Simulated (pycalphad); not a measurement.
Computed with pycalphad from the COST 507 light-alloy database (1999), at 1 atm. The data set is of 1999 and partly superseded. Phase fractions are per mole of atoms.

**Question.** Compare equilibrium and Scheil-Gulliver solidification of Al-1.15Zn-5.76Sn (at.%).

**Answer.** Both start at the liquidus, 899 K. In full equilibrium the last liquid goes at 494 K (range 405 K), and at 475 K the alloy holds fcc + bct (Sn). With no diffusion in the solid (Scheil-Gulliver, steps of 2 K) the liquid lasts to an invariant point at 471 K (range 428 K), where the last 0.04 of it freezes; the solid then holds fcc 0.94, bct (Sn) 0.06, hcp (Zn) under 0.01.

```tsv
last step ahead of the change, T (K)	liquid left there	liquid composition there (at.%)	solids forming below it
899	1.00	1.2 Zn, 5.8 Sn	fcc
482	0.06	8.3 Zn, 90.3 Sn	bct (Sn) + fcc
471	0.04	13.4 Zn, 85.4 Sn	bct (Sn) + fcc + hcp (Zn)
```
Solids once formed stay as they are in this model, so peritectic reactions do not proceed; the changes are located to one step.
